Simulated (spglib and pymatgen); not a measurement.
Space group P2₁/m (No. 11); a = 6.300 Å, b = 3.706 Å, c = 8.342 Å, α = 90.00°, β = 97.25°, γ = 90.00°

| atom | site | symmetry | x | y | z |
|---|---|---|---|---|---|
| Tl | 2e | m | 0.2573 | 0.2500 | 0.9014 |
| Bi | 2e | m | 0.2376 | 0.2500 | 0.3896 |
| F | 2e | m | 0.3426 | 0.7500 | 0.2465 |
| F | 2e | m | 0.0247 | 0.2500 | 0.1486 |
| F | 2e | m | 0.0215 | 0.2500 | 0.6130 |
| F | 2e | m | 0.6219 | 0.2500 | 0.4251 |

Question: Which reflections appear in the electron diffraction pattern down [110]?

Answer: one of each Friedel pair, out to 0.70 1/Å (kinematic intensities, thin crystal, no double diffraction; above 0.5 % of the strongest):

```json
[
 {"hkl": "001", "g (1/Å)": "0.121", "d (Å)": "8.275", "I (%)": "1.7"},
 {"hkl": "002", "g (1/Å)": "0.242", "d (Å)": "4.138", "I (%)": "6.9"},
 {"hkl": "1 -1 0", "g (1/Å)": "0.314", "d (Å)": "3.188", "I (%)": "100"},
 {"hkl": "1 -1 1", "g (1/Å)": "0.343", "d (Å)": "2.912", "I (%)": "1.7"},
 {"hkl": "1 -1 -2", "g (1/Å)": "0.383", "d (Å)": "2.608", "I (%)": "0.6"},
 {"hkl": "1 -1 2", "g (1/Å)": "0.408", "d (Å)": "2.450", "I (%)": "23"},
 {"hkl": "1 -1 -3", "g (1/Å)": "0.464", "d (Å)": "2.156", "I (%)": "3.9"},
 {"hkl": "004", "g (1/Å)": "0.483", "d (Å)": "2.069", "I (%)": "66"},
 {"hkl": "1 -1 -4", "g (1/Å)": "0.559", "d (Å)": "1.789", "I (%)": "53"},
 {"hkl": "1 -1 4", "g (1/Å)": "0.593", "d (Å)": "1.687", "I (%)": "41"},
 {"hkl": "005", "g (1/Å)": "0.604", "d (Å)": "1.655", "I (%)": "1.1"},
 {"hkl": "2 -2 0", "g (1/Å)": "0.627", "d (Å)": "1.594", "I (%)": "32"},
 {"hkl": "2 -2 -2", "g (1/Å)": "0.658", "d (Å)": "1.521", "I (%)": "3.4"},
 {"hkl": "2 -2 2", "g (1/Å)": "0.687", "d (Å)": "1.456", "I (%)": "1.0"},
 {"hkl": "1 -1 5", "g (1/Å)": "0.698", "d (Å)": "1.432", "I (%)": "0.6"},
 {"hkl": "2 -2 -3", "g (1/Å)": "0.704", "d (Å)": "1.420", "I (%)": "0.8"}
]
```

The structure is the DFT-relaxed one (GGA, GGA+U or r2SCAN) of Materials Project entry mp-674849. Worked out with spglib and pymatgen to 0.01 Å.
